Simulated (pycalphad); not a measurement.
## Phase fractions of Al-14.6Ti (at.%)

Source of the numbers: pycalphad with the COST 507 light-alloy database (1999); pressure 1 atm. These are 1990s assessments: newer ones move some temperatures and phases. Phase fractions are per mole of atoms. Kinetics are ignored, which matters at the lower temperatures.

```csv
T (K),LIQUID,AL3M_D022,FCC_A1
1625,1.000,-,-
1550,0.752,0.248,-
1475,0.566,0.434,-
1400,0.494,0.506,-
1325,0.459,0.541,-
1250,0.440,0.560,-
1175,0.429,0.571,-
1100,0.423,0.577,-
1025,0.419,0.581,-
950,0.417,0.583,-
875,-,0.575,0.425
800,-,0.579,0.421
725,-,0.581,0.419
650,-,0.582,0.418
575,-,0.583,0.417
500,-,0.584,0.416
```

Database names, with the compositions (at.%) that they take in these runs: AL3M_D022: Al 75 Ti 25. FCC_A1 is fcc.
